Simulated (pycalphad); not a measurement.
**Effect of Sn content in Zr-Sn**

Source of the numbers: pycalphad with the COST 507 light-alloy database (1999); pressure 1 atm. The database dates from 1999; later assessments differ in places, in temperatures and in the compounds included. Phase fractions are per mole of atoms. Kinetics are ignored, which matters at the lower temperatures.

Question: One of these alloys has its liquidus at 1953 K, its solidus at 1433 K, and holds SN2ZR 0.68, SN3ZR5 0.32 at 550 K. Which?
A) Zr-7.17Sn (at.%)
B) Zr-57.4Sn (at.%)
C) Zr-86.1Sn (at.%)

Answer: B, Zr-57.4Sn (at.%). The others: Zr-7.17Sn (at.%), liquidus 1994, solidus 1956; Zr-86.1Sn (at.%), liquidus 1370, solidus 502

Database names, with the compositions (at.%) that they take in these runs: SN3ZR5: Zr 62 Sn 38; SN2ZR: Sn 67 Zr 33.
